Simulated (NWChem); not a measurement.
C₂H₅ClSi₂; SMILES C#C[SiH2][SiH2]Cl

```xyz
10

C      1.5131    -2.7091    -0.3533
C      0.5179    -2.0892    -0.0267
Si    -0.9588    -1.1073     0.4321
Si    -0.7740     1.0283    -0.5246
Cl     0.9119     1.9473     0.2694
H      2.3923    -3.2602    -0.6376
H     -2.1904    -1.7838    -0.0782
H     -1.0462    -0.9857     1.9173
H     -1.9646     1.8690    -0.2012
H     -0.6201     0.9505    -2.0061
```
Atoms are numbered in this order, from 1.

All runs: NWChem. Pople sets run with spherical d functions. Coordinates come from a PBE0/def2-SVP optimisation. Total energies compare along this basis series because the functional is fixed.

```tsv
level	basis functions	energy (Ha)	highest occupied level (eV)	orbital gap (eV)	dipole (D)	relative time
TPSS/STO-3G	42	-1105.8075	-4.54	7.36	2.67	1
TPSS/3-21G	67	-1112.7298	-6.86	5.58	2.15	1
TPSS/6-31G*	92	-1118.4097	-6.65	5.42	1.59	3
TPSS/6-31+G*	112	-1118.4174	-6.85	5.41	1.52	6
TPSS/6-311G**	144	-1118.5138	-6.86	5.45	1.66	5
```

Times are rough ratios from one shared machine.
